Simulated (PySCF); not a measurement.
Isomers of H5BSi2. Isolated molecules, 0 K electronic values unless said otherwise. One relaxed conformer stands for each flexible species; it need not be the lowest. Strings in code marks are SMILES.

Calculation: PBE-D3(BJ)/def2-TZVP // PBE0-D3(BJ)/def2-TZVP (PySCF). 

```
species               HOMO–LUMO gap (eV)  HOMO (eV)
--------------------  ------------------  ---------
`[H]/B=[SiH]\[SiH3]`                1.45      -5.18
`[SiH](=[SiH2])B`                   1.98      -5.63
`B1[SiH2][SiH2]1`                   3.44      -5.90
```
